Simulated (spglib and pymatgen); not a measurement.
**Tl3CrF6 structure problem**

Space group Fm-3m (No. 225); a = 8.9801 Å, b = 8.9801 Å, c = 8.9801 Å, α = 90.00°, β = 90.00°, γ = 90.00°

```json
[
 {"atom": "Cr", "site": "4a", "symmetry": "m-3m", "x": "0.0000", "y": "0.0000", "z": "0.0000"},
 {"atom": "Tl", "site": "8c", "symmetry": "-43m", "x": "0.2500", "y": "0.2500", "z": "0.2500"},
 {"atom": "Tl", "site": "4b", "symmetry": "m-3m", "x": "0.5000", "y": "0.5000", "z": "0.5000"},
 {"atom": "F", "site": "24e", "symmetry": "4m.m", "x": "0.0000", "y": "0.0000", "z": "0.2128"}
]
```

**Question.** List the strongest reflections for Fe Kα radiation (λ = 1.93735 Å).

**Answer.** Simulated powder pattern, Fe Kα, λ = 1.93735 Å (kinematic, ideal powder, no thermal factors, no anomalous dispersion; the 30 strongest lines at most, above 1 %, up to 2θ = 90°):

```
2θ (°)  d (Å)  I/Imax (%)          hkl
------  -----  ----------  -----------
21.54   5.185         7.3        (111)
24.92   4.490         2.8        (200)
35.53   3.175         100        (220)
41.93   2.708         7.9        (311)
43.88   2.592         6.3        (222)
51.12   2.245          28        (400)
56.09   2.060         5.3        (331)
57.69   2.008         2.1        (420)
63.80   1.833          39        (422)
68.18   1.728         2.3  (333)+(511)
75.21   1.587          18        (440)
79.31   1.518         2.2        (531)
80.66   1.497         1.3  (442)+(600)
86.04   1.420          21        (620)
```

Coordinates from mp-1205742 of the Materials Project (computed, not measured). Analysis: spglib and pymatgen, 0.01 Å.
